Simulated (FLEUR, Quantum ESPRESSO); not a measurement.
A FLEUR input for a self-consistent single point of Hf₂Al₃Au (P1, 6 atoms in the cell) (DFT, PBEsol, all-electron FLAPW (FLEUR), scalar-relativistic valence):

Input of the input generator:

```
Hf2Al3Au crystal
&input film=f /
4.9022853385 2.8303357598 7.8594125263
-4.9022853385 2.8303357598 7.8594125263
0.0000000000 -5.6606715197 7.8594125263
1.0
1.0 1.0 1.0

6
72 0.3687350000 0.3888220000 0.3678050000
72 0.6197240000 0.6177660000 0.6343160000
13 0.4664030000 0.0153390000 0.0074290000
13 0.0121160000 0.4908670000 0.0019210000
13 0.0204420000 -0.0263380000 0.5179600000
79 0.0125800000 0.0135440000 -0.0294310000

&comp jspins=1 /
&exco xctyp='PBEs' /
&kpt div1=4 div2=4 div3=4 gamma=t /
&end /
```

```xml
<?xml version="1.0" encoding="UTF-8" standalone="no"?>
<fleurInput fleurInputVersion="0.39">
   <comment>
      Hf2Al3Au crystal                                                                                    
   </comment>
   <calculationSetup>
      <cutoffs Kmax="3.8" Gmax="13.3" GmaxXC="13.3" numbands="0"/>
      <scfLoop itmax="80" minDistance="0.00001" maxIterBroyd="15" imix="Anderson" alpha="0.05" precondParam="0.0" spinf="2.0"/>
      <coreElectrons ctail="T" frcor="F" kcrel="0" coretail_lmax="0"/>
      <xcFunctional name="PBEs" relativisticCorrections="F"/>
      <magnetism jspins="1"/>
      <soc l_soc="F" theta="0.0" phi="0.0" spav="F"/>
      <expertModes spex="0" secvar="F"/>
      <geometryOptimization l_f="T" forcealpha="1.0" forcemix="BFGS" epsdisp="0.00001" epsforce="0.00001"/>
      <ldaU l_linMix="F" mixParam="0.05" spinf="1.0"/>
   </calculationSetup>
   <cell>
      <bzIntegration valenceElectrons="78.0" mode="gauss" fermiSmearingEnergy="0.00734986">
         <kPointListSelection listName="default-1"/>
         <!-- k-points included here -->
         <xi:include xmlns:xi="http://www.w3.org/2001/XInclude" href="kpts.xml"> </xi:include>
      </bzIntegration>
      <!-- symmetry operations included here -->
      <xi:include xmlns:xi="http://www.w3.org/2001/XInclude" href="sym.xml"> </xi:include>
      <bulkLattice scale="1.0">
         <bravaisMatrix>
            <row-1>    4.9022853384999996     2.8303357598000001     7.8594125262999999</row-1>
            <row-2>   -4.9022853384999996     2.8303357598000001     7.8594125262999999</row-2>
            <row-3>    0.0000000000000000    -5.6606715197000002     7.8594125262999999</row-3>
         </bravaisMatrix>
      </bulkLattice>
   </cell>
   <atomSpecies>
      <species name="Hafnium (Hf)" element="Hf" atomicNumber="72">
         <mtSphere radius="2.68" gridPoints="925" logIncrement="0.014"/>
         <atomicCutoffs lmax="10" lnonsphr="8"/>
         <electronConfig flipSpins="F">
            <coreConfig>(1s1/2) (2s1/2) (2p1/2) (2p3/2) (3s1/2) (3p1/2) (3p3/2) (4s1/2) (3d3/2) (3d5/2) (4p1/2) (4p3/2) (4d3/2) (4d5/2)</coreConfig>
            <valenceConfig>(5s1/2) (5p1/2) (5p3/2) (6s1/2) (4f5/2) (4f7/2) (5d3/2) (5d5/2)</valenceConfig>
            <stateOccupation state="(5d3/2)" spinUp="0.4" spinDown="0.4"/>
            <stateOccupation state="(5d5/2)" spinUp="0.6" spinDown="0.6"/>
         </electronConfig>
         <energyParameters s="6" p="6" d="5" f="5"/>
         <lo type="SCLO" l="0" n="5" eDeriv="0"/>
         <lo type="SCLO" l="1" n="5" eDeriv="0"/>
         <lo type="SCLO" l="3" n="4" eDeriv="0"/>
      </species>
      <species name="Aluminum (Al)" element="Al" atomicNumber="13">
         <mtSphere radius="1.71" gridPoints="593" logIncrement="0.019"/>
         <atomicCutoffs lmax="6" lnonsphr="4"/>
         <electronConfig flipSpins="F">
            <coreConfig>(1s1/2) (2s1/2) (2p1/2) (2p3/2)</coreConfig>
            <valenceConfig>(3s1/2) (3p1/2) (3p3/2)</valenceConfig>
            <stateOccupation state="(3p1/2)" spinUp="0.1666666666667" spinDown="0.1666666666667"/>
            <stateOccupation state="(3p3/2)" spinUp="0.3333333333333" spinDown="0.3333333333333"/>
         </electronConfig>
         <energyParameters s="3" p="3" d="3" f="4"/>
      </species>
      <species name="Gold (Au)" element="Au" atomicNumber="79">
         <mtSphere radius="2.63" gridPoints="905" logIncrement="0.015"/>
         <atomicCutoffs lmax="10" lnonsphr="8"/>
         <electronConfig flipSpins="F">
            <coreConfig>(1s1/2) (2s1/2) (2p1/2) (2p3/2) (3s1/2) (3p1/2) (3p3/2) (4s1/2) (3d3/2) (3d5/2) (4p1/2) (4p3/2) (5s1/2) (4d3/2) (4d5/2) (4f5/2) (4f7/2)</coreConfig>
            <valenceConfig>(5p1/2) (5p3/2) (6s1/2) (5d3/2) (5d5/2)</valenceConfig>
            <stateOccupation state="(6s1/2)" spinUp="0.5" spinDown="0.5"/>
         </electronConfig>
         <energyParameters s="6" p="6" d="5" f="5"/>
         <lo type="SCLO" l="1" n="5" eDeriv="0"/>
         <lo type="HELO" l="2" n="6" eDeriv="0"/>
      </species>
   </atomSpecies>
   <atomGroups>
      <atomGroup species="Hafnium (Hf)">
         <relPos label="                   1">.3687350000 .3888220000 .3678050000</relPos>
         <force calculate="T" relaxXYZ="TTT"/>
      </atomGroup>
      <atomGroup species="Hafnium (Hf)">
         <relPos label="                   2">-.3802760000 -.3822340000 -.3656840000</relPos>
         <force calculate="T" relaxXYZ="TTT"/>
      </atomGroup>
      <atomGroup species="Aluminum (Al)">
         <relPos label="                   3">.4664030000 .0153390000 .0074290000</relPos>
         <force calculate="T" relaxXYZ="TTT"/>
      </atomGroup>
      <atomGroup species="Aluminum (Al)">
         <relPos label="                   4">.0121160000 .4908670000 .0019210000</relPos>
         <force calculate="T" relaxXYZ="TTT"/>
      </atomGroup>
      <atomGroup species="Aluminum (Al)">
         <relPos label="                   5">.0204420000 -.0263380000 -.4820400000</relPos>
         <force calculate="T" relaxXYZ="TTT"/>
      </atomGroup>
      <atomGroup species="Gold (Au)">
         <relPos label="                   6">.0125800000 .0135440000 -.0294310000</relPos>
         <force calculate="T" relaxXYZ="TTT"/>
      </atomGroup>
   </atomGroups>
   <output dos="F" band="F" slice="F">
      <checks vchk="F" cdinf="F"/>
      <bandDOS minEnergy="-.5*Htr" maxEnergy="0.5*Htr" sigma="0.015" storeEVData="T"/>
      <vacuumDOS vacdos="F" integ="F" star="F" nstars="0" locx1="0.0" locy1="0.0" locx2="0.0" locy2="0.0" nstm="0" tworkf="0.0"/>
      <unfoldingBand unfoldBand="F" supercellX="1" supercellY="1" supercellZ="1"/>
      <plotting iplot="0" polar="F">
         <plot TwoD="T" vec1="  1.0  0.0  0.0" vec2="  0.0  1.0  0.0" vec3="  0.0  0.0  1.0" zero="  0.0  0.0  0.0" file="plot"/>
      </plotting>
      <chargeDensitySlicing numkpt="0" minEigenval="0.0" maxEigenval="0.0" nnne="0" pallst="F"/>
      <specialOutput eonly="F"/>
      <magneticCircularDichroism mcd="F" energyLo="-10.0" energyUp="0.0"/>
   </output>
  <!-- We include the file relax.xml here to enable relaxations (see documentation) -->
  <xi:include xmlns:xi="http://www.w3.org/2001/XInclude" href="relax.xml"> <xi:fallback/> </xi:include>
</fleurInput>
```

Task: Translate this input to Quantum ESPRESSO.

Result: This is the input that was run; spellings and numerical settings could be chosen otherwise.

```fortran
&control
   calculation = 'scf'
   prefix = 'run'
   outdir = './tmp/'
   pseudo_dir = './'
   verbosity = 'high'
   tprnfor = .true.
   tstress = .true.
/
&system
   ibrav = 0
   nat = 6
   ntyp = 3
   ecutwfc = 40
   ecutrho = 320
   occupations = 'smearing'
   smearing = 'gauss'
   degauss = 0.0147
/
&electrons
   conv_thr = 1.0d-9
/
ATOMIC_SPECIES
Hf   178.4900  hf_pbesol_v1.uspp.F.UPF
Al    26.9815  al_pbesol_v1.uspp.F.UPF
Au   196.9666  au_pbesol_v1.uspp.F.UPF
ATOMIC_POSITIONS bohr
Hf   -0.09847222    0.06211737    8.84468420
Hf    0.00959868   -0.08814231   14.71129552
Al    2.21124470    1.32143832    3.84459668
Al   -2.34697429    1.41273645    3.96824882
Al    0.22932894   -2.94868872    4.02452222
Au   -0.00472580    0.24053889   -0.02599108
K_POINTS automatic
4 4 4  0 0 0
CELL_PARAMETERS angstrom
   2.59417800     1.49774900     4.15902200
  -2.59417800     1.49774900     4.15902200
   0.00000000    -2.99549800     4.15902200
```

Basis, cutoffs, solver keys and any potentials are the target program's own. This input uses DFT, PBEsol, plane waves, GBRV 1.5 ultrasoft (PBESOL) pseudopotentials.

The starting cell comes from a database of computed structures (which also holds hypothetical and non-ambient phases and stackings), without a prior relaxation at this level. Its atoms were displaced at random from the sites of space group no. 166. For this run, on top of that: lattice scaled by 0.98.
